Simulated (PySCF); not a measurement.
Ga(H)2(F)(HOMe) (CH6FGaO), SMILES CO.[F][GaH2] (of its parts, which are bonded in the computed structure), neutral, multiplicity 1.

Geometry optimised at TPSSh-D3(BJ)/def2-SVP. The structure was generated by enumeration; whether it is a known compound was not checked.

Method: IEF-PCM-ωB97X/def2-SVP run with PySCF.

The values are the electrostatic part of the solvation free energy, E(continuum) − E(gas) at the gas-phase geometry, in a cavity of scaled van der Waals radii (PySCF's table); cavitation and dispersion terms are not included. A continuum can't describe solvent molecules that bind to the metal. In vacuum the orbital gap is 12.67 eV. The dipole moment in vacuum is 4.13 D.

Computed values in water (ε = 78.36), benzene (ε = 2.27), dichloromethane (ε = 8.93):
```json
[
 {"solvent": "water", "ε": "78.36", "ΔG(elec) (kcal/mol)": "-9.8", "dipole (D)": "4.80", "gap (eV)": "13.08"},
 {"solvent": "benzene", "ε": "2.27", "ΔG(elec) (kcal/mol)": "-4.6", "dipole (D)": "4.44", "gap (eV)": "12.91"},
 {"solvent": "dichloromethane", "ε": "8.93", "ΔG(elec) (kcal/mol)": "-8.4", "dipole (D)": "4.70", "gap (eV)": "13.04"}
]
```
